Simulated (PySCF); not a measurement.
Gas-phase reaction: GaF₃ + 3 GaBr = GaBr₃ + 3 GaF

Method: PySCF energies plus ideal-gas RRHO corrections (1 bar). 6-31G* has spherical d functions here. All species are closed-shell singlets. B3LYP is the form with VWN-RPA correlation. Br, Ga: all electrons, no relativistic terms.

PBE/def2-SVP gives ΔH°(298 K) = -46 kJ.

Task: What do B3LYP/6-31G*, HF/6-31G*, PBE0/def2-TZVP give?

Result: B3LYP/6-31G*: -35 kJ; HF/6-31G*: -17 kJ; PBE0/def2-TZVP: -48 kJ. For scale, ΔH°(298 K) is -46 kJ at this level, -61 kJ at ωB97M-V/def2-TZVP†, and runs from -278 to -17 kJ over the 20 levels computed († marks an energy on the PBE0/def2-TZVP geometry).
